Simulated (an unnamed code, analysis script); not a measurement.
# Sr2NiWO6: magnetic anisotropy by several levels, part 3 of 3

Which way do the moments of Sr2NiWO6 point, and how firm is the answer?

unnamed code; PBE with U = 6 eV on Ni d, PAW set soft_2.

So far, largest orbital moment of the d or f shell (μB): step 3 (moments along [001], mesh 3×3×3) 0.158; step 6 (k-mesh 4×4×4) 0.158.

### Step 7. Force theorem on 4×4×4

Level of this step: unnamed-code DFT, anisotropy from one collinear run by second variation and the force theorem; PBE+U, PAW default (unnamed code).

The force theorem adds spin–orbit coupling to the states of one collinear run, with charge and longitudinal magnetisation frozen, and gives all directions at once.

Contents of input.yaml:

```yaml
crystal:
  lattice:
    - [-2.77855, 2.77855, 3.95655]
    - [2.77855, -2.77855, 3.95655]
    - [2.77855, 2.77855, -3.95655]
  atoms:
    - { symbol: Sr, position: [0.75, 0.25, 0.5] }
    - { symbol: Sr, position: [0.25, 0.75, 0.5] }
    - { symbol: Ni, position: [0.0, 0.0, 0.0], spin: 1.71 }
    - { symbol: W, position: [0.5, 0.5, 0.0] }
    - { symbol: O, position: [0.227, 0.289, 0.516] }
    - { symbol: O, position: [0.289, 0.773, 0.062] }
    - { symbol: O, position: [0.773, 0.711, 0.484] }
    - { symbol: O, position: [0.711, 0.227, 0.938] }
    - { symbol: O, position: [0.255, 0.255, 0.0] }
    - { symbol: O, position: [0.745, 0.745, 0.0] }
magnetization:
  spin_polarized: true
kpoints:
  mp_grid: { grid: [4, 4, 4] }
hamiltonian:
  xc: pbe
  hubbard: { sites: [{ species: Ni, l: d, u_eff: 6.0 }] }
scf:
  occupations: { method: fermi_dirac, width: 0.05 }
  max_iter: 120
  convergence: { dr2_threshold: 1.0e-08 }
basis:
  ecutwfc: 420.0
output:
  eigenstates:
    nscf_kmesh: { grid: [4, 4, 4] }
    top_band: c78
    magnetocrystalline_anisotropy:
      directions: [[0.0, 0.0, 1.0], [1.0, 0.0, 0.0], [0.707107, 0.707107, 0.0]]
checkpoint:
  read: start
```

Run with:

```sh
$ dft run input.yaml --threads 1 --pin off --max-ram 2560MiB --backend cpu --events-out ev --progress --plain --runs-dir out
```

Numbers of over 12 decimals in the logs are rounded to 6 here.

What it wrote:

```text
Warning: checkpoint.read: spin seed differs: saved <digest>, current <digest>; the loaded state replaces the seed-built initial guess (but the starting_ns of a DFT+U solve that opens without the state's occupation matrices), so the run may converge into the producing seed's basin, or, where the symmetry group that follows from this deck's starting moments and starting_ns does not hold the saved magnetisation, lose th [...]
[...]
Crystal: 10 atoms, lattice volume = 122.184 Å³
Basis set: ecut = 420 eV, 2421 PW (Γ)
Bands: 55, of which v1, the nominal top of the filled ones, is band 44 counted from 1 (43 counted from 0)
Symmetry: 8 space group operations
[...]
k-points: 14 of 64
[...]
Stability of the state it starts from, as read at its close in the collinear treatment: not read negative (Ritz values of 1 − χ₀K, real part plus size of imaginary part, from 0.14 to 0.21, by its mixing steps under the symmetry group of the SCF that read it); its run was given moments
[...]
SCF iter   1: F=—  HF=-26724.733831 eV  |F-HF|=—  |Δ(HF+E_count)|=         —  Δρ=2.26e-6 (↑2.26e-6 ↓1.94e-6)  dr2=1.44e-8  dr2_m=2.87e-10  M=2.000 μB ∫|m|=2.055 μB  β_m=0.30  ethr=1.34e-6  ⟨swp⟩=3.1  Hψ=11282  notcnv=0
eigensolver tolerance schedule: the retry pair's looser diagonalisation over-reported the residual by 81788.76 of it (diagonalisation noise at an unbounded share of the residual, at the tolerance the schedule requests for it); recorded, not acted on — ethr = c·dr2/N_el stays at c = 1.0e-1
[...]
SCF iter   2: F=—  HF=-26724.733830 eV  |F-HF|=—  |Δ(HF+E_count)|=   6.03e-7  Δρ=8.52e-7 (↑8.25e-7 ↓8.52e-7)  dr2=4.24e-9  dr2_m=3.86e-11  M=2.000 μB ∫|m|=2.055 μB  β_m=0.27  ethr=1.14e-11  ⟨swp⟩=5.3  Hψ=7840  notcnv=0
SCF iter   3: F=-26724.733830 eV  HF=-26724.733830 eV  |F-HF|=3.64e-10  |Δ(HF+E_count)|=  3.42e-10  Δρ=6.00e-7 (↑5.43e-7 ↓6.00e-7)  dr2=2.01e-9  dr2_m=3.37e-11  M=2.000 μB ∫|m|=2.055 μB  ethr=4.82e-12  ⟨swp⟩=1.4  Hψ=3212  notcnv=0
SCF 1 converged in 3 iterations: F = -26724.733830 eV  dr2 = 2.01e-9
[...]
Symmetry: 2 space group operations
k-points: 36 of 64
[...]
NSCF: frozen V_eff on 14 k-points
Magnetocrystalline anisotropy: 0 of 14 k-points coupled
Magnetocrystalline anisotropy: 14 of 14 k-points coupled
WARN: output.eigenstates.magnetocrystalline_anisotropy: its error can be most of it. The directions' energies differ by 6.50e-6 eV, and taking the induced magnetisation to first order in the spin–orbit coupling leaves an estimated error of 3.08e-5 eV. Compare self-consistent runs with magnetization.spin_orbit
SCF converged after 3 iterations
Magnetization: 2.0000 μB (45.0000 up, 43.0000 down)
Absolute magnetization: 2.0532 μB (∫|ρ↑−ρ↓|, with the PAW one-centre terms)
[...]
Per-site moments (μB) at R_I (Å): [(-0.000772017, 1.081956), (-0.000772017, 1.081956), (1.706408, 0.83235920625), (0.021585, 0.790928), (0.032656, 0.790928), (0.032656, 0.790928), (0.032656, 0.790928), (0.032656, 0.790928), (0.032104, 0.79971766875), (0.032104, 0.79971766875)]
Free energy (F): -26724.733830 eV
[...]
Internal energy: -26724.733830 eV  (E = F + TS)
E sigma→0 (E₀):  -26724.733830 eV
Fermi energy:    11.959675 eV
[...]
--- Band table (eV; the first three rows and the last of 28) ---
  k-point 0 ↑: bands = [... 40 lower, 9.6794, 9.6794, 9.9477, 10.1464, 10.1464, 13.5344, 13.5344, 13.6778, ... 7 higher]
  k-point 1 ↑: bands = [... 40 lower, 9.3736, 9.7073, 9.7679, 9.9809, 10.1307, 13.4493, 13.8674, 13.9551, ... 7 higher]
  k-point 2 ↑: bands = [... 40 lower, 9.2967, 9.3476, 9.4926, 9.7620, 10.1066, 13.3803, 14.2438, 14.2653, ... 7 higher]
  k-point 13 ↓: bands = [... 40 lower, 9.7731, 9.7731, 10.0407, 13.3481, 14.3098, 14.3098, 14.4564, 14.6208, ... 7 higher]
Occupation matrices written to <dir>
```

Wall time 3.1 min (1 thread of Arm Neoverse V2, shared host); peak memory 1.1 GiB.

magnetocrystalline_anisotropy.tsv:

```text
# direction_x	direction_y	direction_z	energy_mev	energy_tetrahedra_mev	beyond_first_order_mev	atom_0_mev	atom_1_mev	atom_2_mev	atom_3_mev	atom_4_mev	atom_5_mev	atom_6_mev	atom_7_mev	atom_8_mev	atom_9_mev	orbital_0_along_direction_mub	orbital_1_along_direction_mub	orbital_2_along_direction_mub	orbital_3_along_direction_mub	orbital_4_along_direction_mub	orbital_5_along_direction_mub	orbital_6_along_direction_mub	orbital_7_along_direction_mub	orbital_8_along_direction_mub	orbital_9_along_direction_mub
# format = dft-magnetocrystalline-anisotropy/3
# nscf_kmesh_grid = 4 4 4
# nscf_kmesh_shift = 0 0 0
# n_bands = 122
# occupation_method = fermi_dirac
# smearing_width_ev = 0.05
# xc_rung = gga
# a1_ang = -2.77855 2.77855 3.95655
# a2_ang = 2.77855 -2.77855 3.95655
# a3_ang = 2.77855 2.77855 -3.95655
# atom = 0 Sr 0.75 0.25 0.5
# atom = 1 Sr 0.25 0.75 0.5
# atom = 2 Ni 0 0 0
# atom = 3 W 0.5 0.5 0
# atom = 4 O 0.227 0.289 0.516
# atom = 5 O 0.289 0.773 0.062
# atom = 6 O 0.773 0.711 0.484
# atom = 7 O 0.711 0.227 0.938
# atom = 8 O 0.255 0.255 0
# atom = 9 O 0.745 0.745 0
# kernel_functional = own
# kernel_scale = 1.01888
# goldstone_residual = 0.00993511
# bands_end_over_fermi_ev = 34.4928
# easy_direction_run = 1
# easy_direction_tetrahedra = 1
0	0	1	0	0	0.0203701	0	0	0	0	0	0	0	0	0	0	3.23402e-05	3.23402e-05	0.160776	-0.00212759	-0.00164502	-0.00164502	-0.00164502	-0.00164502	2.62623e-05	2.62623e-05
1	0	0	-0.00650307	-0.00650307	0.03081	5.36627e-06	5.36931e-06	-0.00440565	-0.0026721	-5.41074e-05	-9.86366e-05	-5.41069e-05	-9.86365e-05	0.00012603	0.00012603	2.53372e-05	2.53372e-05	0.158145	-0.00271623	-0.000706791	-0.000832926	-0.000706791	-0.000832926	-0.00168394	-0.00168394
0.707107	0.707107	0	-0.00636879	-0.00636879	0.0214605	5.36674e-06	5.36904e-06	-0.00441172	-0.00267881	-0.000139805	-1.29283e-05	-0.000139805	-1.2928e-05	0.000126066	0.000126066	2.53505e-05	2.53505e-05	0.158169	-0.00271645	4.05238e-05	-0.00158089	4.05238e-05	-0.00158089	-0.00168405	-0.00168405
```

The spin–orbit runs not shown (2) differ from those above in the direction alone.

### Step 8. The ladder

Directions (Cartesian, up to a sign that does not matter): [001] = (0, 0, 1); [100] = (1, 0, 0); [110] = (0.707, 0.707, 0).

Energies by direction:

| method | basis | mesh | smearing (eV) | E [001] (meV/cell) | E [100] (meV/cell) | E [110] (meV/cell) | cost of the runs that converged (core minutes) |
| --- | --- | --- | --- | --- | --- | --- | --- |
| self-consistent | PAW | 3x3x3 | 0.05 | 0 | -0.007 | -0.0059 | 3.312 |
| self-consistent | PAW | 4x4x4 | 0.05 | 0 | -0.0084 | -0.0073 | 7.128 |
| force theorem | PAW | 4x4x4 | 0.05 | 0 | -0.0065 | -0.0064 | 3.054 |

Atoms are numbered from 1 in the order of the input (the log counts from 0); those that repeat these sizes, with either sign, are left out. Spin and orbital moments of the d and f shells:

```
         method  basis   mesh  direction      atom  shell spin along it (μB)  orbital moment along it (μB)
self-consistent    PAW  3x3x3      [001]  Ni no. 3                     1.718                        0.1577
self-consistent    PAW  3x3x3      [100]  Ni no. 3                     1.718                        0.1549
self-consistent    PAW  3x3x3      [110]  Ni no. 3                     1.718                        0.1552
self-consistent    PAW  4x4x4      [001]  Ni no. 3                     1.718                        0.1577
self-consistent    PAW  4x4x4      [100]  Ni no. 3                     1.718                        0.1549
self-consistent    PAW  4x4x4      [110]  Ni no. 3                     1.718                        0.1551
```

### Step 9. Outcome

```json
{"easy direction among those tried, spin–orbit part": "[100] and [110] (alike)", "hardest less easiest direction, mesh 4x4x4": "0.0084 meV a cell of 10 atoms", "orbital moment of Ni no. 3 along its axis, moments [100]": "0.155 μB"}
```

What this shows: The easy direction among those tried is [100] and [110], by 0.0084 meV a cell against the hardest one tried, on the mesh 4x4x4. All levels agree on the spin–orbit part's easy direction. E([100]) − E([001]) runs from -0.0084 to -0.0065 meV over the levels, while their cost spans 3.1 to 7.1 core minutes. The program marks its force-theorem result as in doubt. On Ni no. 3 the orbital moment's part along the typed axis, for moments [100], is parallel to the spin, 9.0 % of it. The computed spin is that inside the atom's sphere, and the spin state or order of the run can differ from the sample's. Where the measured value is a saturation moment an atom, the cell's net moment is the closer match: 2 μB a magnetic atom. Under a U each direction can settle in its own orbital filling, and a small difference of fillings would enter these energies unseen. Magnetic dipole terms are not in these energies. Point dipoles of the size of the site spins, for a spherical sample, add under 0.002 meV. All of this holds for the ferromagnetic order, the only one run; whether the real compound orders so, or at all, is not tested, and the easy axis hangs on it.

Calculation against experiment:

| quantity | measured | spin moment (collinear run) | spin plus orbital moment (spin–orbit run) |
| --- | --- | --- | --- |
| moment (Ni) (μB) | 1.9 | 1.71 (-10.2 %) | 1.85 (-2.4 %) |

Measured values from arxiv:2303.14370 (2023).

**Verdict.** For the moment, of the levels listed nearest comes spin plus orbital moment (spin–orbit run) (-2.4 %) and farthest spin moment (collinear run) (-10.2 %). No cell relaxation is part of this session.

[Logs and program files are shortened in this print: banners, set-up blocks, solver, clock and traceback lines can be left out without a mark of their own.]

[Logs are printed without paths, hosts, clocks, repeated set-up lines and the standing remarks that a program may print on its own settings, such as how far it seeks lower states.]

[Hosts, paths, dates, database ids (printed as entryN), source tags and the programs' standing remarks are cut or masked in the printed files.]
